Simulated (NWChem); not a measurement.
Isomers of C$_{2}$H$_{4}$Cl$_{2}$Si, each optimised at PBE0/def2-SVP with NWChem, gas phase unless a solvent is named. Flexible species stand in one conformer each, which need not be the lowest. 

A: Cl[SiH](Cl)C=C
B: C=C(Cl)[SiH2]Cl
C: Cl/C=C\[SiH2]Cl
D: ClC(Cl)=C[SiH3]

Rank them by orbital gap (eV), PBE0/def2-SVP, lowest first.

D (6.56), B (6.75), C (6.86), A (7.47)
